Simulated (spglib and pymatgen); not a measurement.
SiH₃F: monoclinic, a = 4.8659 Å, b = 7.9941 Å, c = 8.6502 Å, α = 90.00°, β = 115.07°, γ = 90.00°.

Problem. Compute d for (1 0 -1) and (-2 2 1) and their interplanar angle.

Solution. d(1 0 -1) = 4.810 Å, d(-2 2 1) = 2.060 Å, angle between normals 144.8°; both lie in the zone [212].

Problem. Compute d for (232) and (3 -1 -1) and their interplanar angle.

Solution. d(232) = 1.400 Å, d(3 -1 -1) = 1.540 Å, angle between normals 53.1°; both lie in the zone [-1 8 -11].

Problem. Compute d for (-1 -1 2) and (231) and their interplanar angle.

Solution. d(-1 -1 2) = 3.467 Å, d(231) = 1.558 Å, angle between normals 115.8°; both lie in the zone [-7 5 -1].

The structure is the DFT-relaxed one (GGA, GGA+U or r2SCAN) of Materials Project entry mp-28289. By spglib and pymatgen, symprec 0.01 Å.
